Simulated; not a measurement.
A geometry relaxed with CAM-B3LYP-D3(BJ)/def2-TZVP, charge 0, multiplicity 1:

```xyz
9

B      0.2709    -0.8543     0.2103
C     -1.7944     1.1985    -0.4384
H      2.4020    -0.3762     1.3688
B      1.8818    -0.6493     0.3296
H     -0.1292    -1.9680     0.4081
H     -2.8519     0.9680    -0.4961
H     -1.5440     2.2349    -0.6350
B     -0.8381     0.2457    -0.1375
H      2.6029    -0.7993    -0.6099
```

### Question
Write the SMILES of this molecule.

### Answer
`BBB=C`
